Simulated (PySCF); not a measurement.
Gas-phase reaction: GeBr2 + 3 F → GeF3 + Br2

Computed with PySCF (xtb for GFN2) and rigid-rotor harmonic-oscillator thermochemistry at 1 bar. † marks an energy on the PBE0/def2-TZVP geometry and frequencies; other levels use their own. Open shells (unrestricted): F (multiplicity 2), GeF3 (multiplicity 2); the rest are closed-shell singlets. GFN2 has no spin-polarisation term. Spin-orbit splitting is ignored; it lowers the true energy and changes the entropy of F. Br, Ge: all electrons, no relativistic terms. GeF3: computed as isolated molecules; such fragments, hydroxides, amides, oligomers or adducts are transient or little studied in the gas.

LDA/def2-TZVP† gives ΔH°(298 K) = -1115 kJ.

Q: What do GFN2-xTB, HF/def2-TZVP†, M06-2X/def2-TZVP† give?

A: GFN2-xTB: -806 kJ; HF/def2-TZVP†: -521 kJ; M06-2X/def2-TZVP†: -909 kJ. For scale, ΔH°(298 K) is -1115 kJ at this level, -874 kJ at ωB97M-V/def2-TZVP†, and runs from -1115 to -480 kJ over the 20 levels computed.
